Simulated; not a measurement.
Unnamed-code run on RbAlF4 (P4/mbm, 12 atoms in the cell): self-consistent single point.

Computed with HSE06, default PAW files made with PBE (plane waves; the unnamed code).

```
CELL_PARAMETERS angstrom
      5.08654     0.00000     0.00000
      0.00000     5.08654     0.00000
      0.00000     0.00000     6.28238
ATOMIC_POSITIONS crystal
  Rb 0.50000 0.00000 0.50000
  Rb 0.00000 0.50000 0.50000
  Al 0.50000 0.50000 0.00000
  Al 0.00000 0.00000 0.00000
  F  0.50000 0.50000 0.28072
  F  0.50000 0.50000 0.71928
  F  0.00000 0.00000 0.71928
  F  0.00000 0.00000 0.28072
  F  0.20222 0.70222 0.00000
  F  0.79778 0.29778 0.00000
  F  0.29778 0.20222 0.00000
  F  0.70222 0.79778 0.00000
```

Reference input (self-consistent single point, DFT, HSE06, plane waves, default PAW files made with PBE): basis.ecutwfc = 30.9 Ry; kpoints.mp_grid.grid = 4 4 3; kpoints.mp_grid.shift = 0.5 0.5 0.5; hamiltonian.xc = hse06; hamiltonian.pseudopotentials = {kind: paw} (the program's default PAW files); scf.occupations.method = fixed. This run's input differs from it in these lines:

Input for the unnamed code:
```diff
@@ -21,3 +21,3 @@
 kpoints:
-  mp_grid: { grid: [4, 4, 3], shift: [0.5, 0.5, 0.5] }
+  mp_grid: { grid: [3, 3, 3], shift: [0.5, 0.5, 0.5] }
 hamiltonian:
```

Output, abridged:

```
   [... inner SCF lines left out ...]
SCF 1 stopped early in 2 iterations: F = -14094.329460 eV  dr2 = 8.78e-5
Functional: x = pbe(κ = 0.804, μ = 0.2195149727645171) + 0.25 (exact − pbe) at short range (hse, ω = 0.20786987370883472 Å⁻¹), c = pbe(β = 0.06672455060314922); HSE06 as pw.x's `hse` composes it (authors' and Libxc's form: `xc: wpbeh`)
Exchange kernel: α = 0.2500, screened, ω = 0.2079 Å⁻¹, Wigner–Seitz truncation, v(0) = 1034.5181 eV·Å³, q-mesh 3×3×3, nearest image of the exchange supercell L = 15.26 Å, pair-density grid 30×30×32, without the augmentation charges, whose exchange [...]
SCF 2 stopped early in 7 iterations: F = -14099.345815 eV  dr2 = 6.25e-7
hybrid outer 1: dexx = +2.098e-2 eV, tail = 2.48e-5 eV
Exchange kernel: α = 0.2500, screened, ω = 0.2079 Å⁻¹, Wigner–Seitz truncation, v(0) = 1034.5181 eV·Å³, q-mesh 3×3×3, nearest image of the exchange supercell L = 15.26 Å, pair-density grid 30×30×32, without the augmentation charges, whose exchange [...]
SCF 3 converged in 5 iterations: F = -14099.346403 eV  dr2 = 3.25e-10
hybrid outer 2: dexx = +4.975e-7 eV, tail = 1.33e-8 eV, Δε = 1.09e-3 eV (about 2.56e-5 eV left of the loop's levels), ΔF = 1.53e-3 eV/Å (tail 2.66e-4)
the search or the solves at the SCF's close seem to have found levels that the self-consistency loop had missed (the run counts 2) …
hybrid SCF converged: 2 outer / 12 inner (+2 warm-up), last move |dexx| = 4.98e-7 eV, tail = 1.33e-8 eV
Stability not checked (fock_operator)
Free energy (F): -14099.346403 eV
Frozen-core exchange: fock
Internal energy: -14099.346403 eV  (E = F + TS)
E sigma→0 (E₀):  -14099.346403 eV
Fermi energy:    0.495869 eV
--- Forces (eV/Å), atoms counted from 1 ---
   [... lines left out ...]
  atom  12  F      0.01764659    -0.01764659    -0.00000000
--- Stress (GPa, compression-positive) ---
        1.827320       0.000000       0.000000
        0.000000       1.827320       0.000000
        0.000000       0.000000       1.196986
  P = ⅓ Tr σ = 1.6172 GPa (16.172 kbar)
  The stress holds the Pulay correction. Without it, at fixed plane waves, as pw.x and ABINIT print it: P = 1.3499 GPa
```

The run converged, with 14 iterations in all over 3 SCF loops. Against the reference run the free energy is nearly the same (within 1 meV/atom), the pressure stays at 1.62 GPa, the largest force stays at 0.107 eV/Å and the gap on the mesh goes from 10.170 to 10.44 eV.

The starting cell comes from a database of computed structures (which also holds hypothetical and non-ambient phases and stackings), without a prior relaxation at this level. Its lattice was rescaled by a random factor within 2.5 % of one. The unnamed code's pressure includes its estimate of the finite-basis (Pulay) stress. Another mesh or the band path of this cell gives a smaller gap, so this value is not converged in the mesh.

Cost on one core of a shared machine: roughly 60 s.
